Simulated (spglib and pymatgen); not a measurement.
Space group P4/mmm (No. 123); a = 2.949 Å, b = 2.949 Å, c = 2.845 Å, α = 90.00°, β = 90.00°, γ = 90.00°

| atom | site | symmetry | x | y | z |
|---|---|---|---|---|---|
| Mn | 1a | 4/mmm | 0.0000 | 0.0000 | 0.0000 |
| Ni | 1d | 4/mmm | 0.5000 | 0.5000 | 0.5000 |

Q: List the strongest reflections for Cu Kα radiation (λ = 1.54184 Å).

A: Simulated powder pattern, Cu Kα, λ = 1.54184 Å (kinematic, ideal powder, no thermal factors, no anomalous dispersion; the 30 strongest lines at most, above 1 %, up to 2θ = 90°):

| 2θ (°) | d (Å) | I/Imax (%) | hkl |
|---|---|---|---|
| 43.40 | 2.085 | 53 | (110) |
| 44.24 | 2.047 | 100 | (101) |
| 63.05 | 1.474 | 16 | (200) |
| 65.64 | 1.422 | 6.9 | (002) |
| 80.24 | 1.196 | 30 | (211) |
| 82.01 | 1.175 | 14 | (112) |

The structure is the DFT-relaxed one (GGA, GGA+U or r2SCAN) of Materials Project entry mp-1797. Analysis: spglib and pymatgen, 0.01 Å.
